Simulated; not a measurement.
A geometry optimisation was started from the structure below. CAl3, start arrangement: rhombus, atoms in the order Al-C-Al-Al.

```xyz
4

Al     0.0000     1.0997     0.0000
C      1.9134     0.0000     0.0000
Al     0.0000    -1.0997     0.0000
Al    -1.9134     0.0000     0.0000
```
Charge 0, spin multiplicity 2.

Problem. Describe the outcome of relaxing it with PBE-D3(BJ)/def2-TZVP, unrestricted.

Solution. After 8 energy evaluations the energy has fallen by 75.9 kcal/mol and the atoms rearrange to a network that is planar, 4 bonds (3 Al with 2 neighbours, 1 C with 2 neighbours). Against the start: No longer counted as bonds: Al1–Al3 (2.20 → 3.01 Å). The end point (C2v): minimum.

Final geometry:
```xyz
4

Al     0.2684     1.5043     0.0000
C      1.3986     0.0000     0.0000
Al     0.2684    -1.5043     0.0000
Al    -1.9353     0.0000     0.0000
```

At the end point <S²> = 0.81. The multiplicity was held at 2; other spin states were not compared, and one may lie lower. Bonds are judged by distance (1.2 times the sum of covalent radii, 1.32 for bridging hydrogen, 1.5 where pieces are held stiffly; atoms across a flat four-ring of two O, N, S or halogen bridges, and doubly bridged s-block atoms, are not joined).
